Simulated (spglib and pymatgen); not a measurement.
# Er$_{2}$Ni$_{12}$P$_{7}$: a form to analyse

Er2Ni12P7: hexagonal, a = 8.9538 Å, b = 8.9538 Å, c = 3.6512 Å, α = 90.00°, β = 90.00°, γ = 120.00°.

Problem. Compute d for (2 3 -1) and (2 1 -1) and their interplanar angle.

Solution. d(2 3 -1) = 1.599 Å, d(2 1 -1) = 2.286 Å, angle between normals 19.5°; both lie in the zone [-1 0 -2].

Problem. Give the spacings of the planes (233) and (3 -1 -2) and the angle between them.

Solution. d(233) = 1.004 Å, d(3 -1 -2) = 1.550 Å, angle between normals 122.2°; both lie in the zone [-3 13 -11].

Problem. Give the spacings of the planes (321) and (1 1 -1) and the angle between them.

Solution. d(321) = 1.599 Å, d(1 1 -1) = 2.830 Å, angle between normals 77.0°; both lie in the zone [-3 4 1].

The structure is the DFT-relaxed one (GGA, GGA+U or r2SCAN) of Materials Project entry mp-540772. (spglib and pymatgen; tolerance 0.01 Å.)
